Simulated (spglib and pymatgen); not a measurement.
Space group Pmmn, origin choice 1 (No. 59); a = 4.072 Å, b = 13.839 Å, c = 7.869 Å, α = β = γ = 90.00°

```csv
atom,site,symmetry,x,y,z
Nd,4e,m..,0.5000,0.1622,0.1235
Nd,4e,m..,0.0000,0.3342,0.3736
Sb,2a,mm2,0.0000,0.0000,0.8438
Sb,2a,mm2,0.0000,0.0000,0.4066
O,4e,m..,0.0000,0.2514,0.6278
O,4e,m..,0.0000,0.2448,0.1222
```

Task: Which reflections appear in the electron diffraction pattern down [112]?

Result: one of each Friedel pair, out to 0.85 1/Å (kinematic intensities, thin crystal, no double diffraction; above 0.5 % of the strongest):

```tsv
hkl	g (1/Å)	d (Å)	I (%)
0 2 -1	0.192	5.196	1.0
1 -1 0	0.256	3.906	2.6
1 1 -1	0.286	3.499	1.3
1 -3 1	0.351	2.846	0.9
2 -2 0	0.512	1.953	6.9
0 6 -3	0.577	1.732	2.3
1 5 -3	0.580	1.725	4.8
2 -4 1	0.584	1.713	0.7
1 -7 3	0.679	1.472	0.9
2 4 -3	0.686	1.458	1.4
1 7 -4	0.758	1.319	4.8
3 -3 0	0.768	1.302	100
0 8 -4	0.770	1.299	1.0
2 6 -4	0.829	1.206	49
2 -8 3	0.849	1.178	2.0
```

Structure: Materials Project mp-1105626, relaxed with DFT. (spglib and pymatgen; tolerance 0.01 Å.)
